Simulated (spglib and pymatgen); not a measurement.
```cif
data_Eu4Ga4Sn4
_chemical_formula_sum 'Eu4 Ga4 Sn4'
_space_group_name_H-M_alt 'P63/mmc'
_space_group_IT_number 194
_space_group_name_Hall '-P 6c 2c'
_cell_length_a 4.52612
_cell_length_b 4.52612
_cell_length_c 18.12711
_cell_angle_alpha 90.000
_cell_angle_beta 90.000
_cell_angle_gamma 120.000
loop_
_atom_site_label
_atom_site_type_symbol
_atom_site_symmetry_multiplicity
_atom_site_Wyckoff_symbol
_atom_site_fract_x
_atom_site_fract_y
_atom_site_fract_z
_atom_site_occupancy
Eu1 Eu 2 a 0.00000 0.00000 0.00000 1
Eu2 Eu 2 b 0.00000 0.00000 0.25000 1
Ga1 Ga 4 f 0.66667 0.33333 0.16268 1
Sn1 Sn 4 f 0.33333 0.66667 0.11557 1
```

**Question.** Do the factor-group analysis of the Γ-point phonons.

**Answer.** Point group 6/mmm, 12 atoms in the primitive cell, 36 modes. Γ = 2A1g + 3B1g + 2E1g + 3E2g + 4A2u + 3B2u + 4E1u + 3E2u. Acoustic: A2u + E1u. IR active: 3A2u + 3E1u. Raman active: 2A1g + 2E1g + 3E2g. Silent: 3B1g + 3B2u + 3E2u. (Labels as in phonopy's character tables, standard setting.)

Structure: Materials Project mp-1102160, relaxed with DFT. By spglib and pymatgen, symprec 0.01 Å.
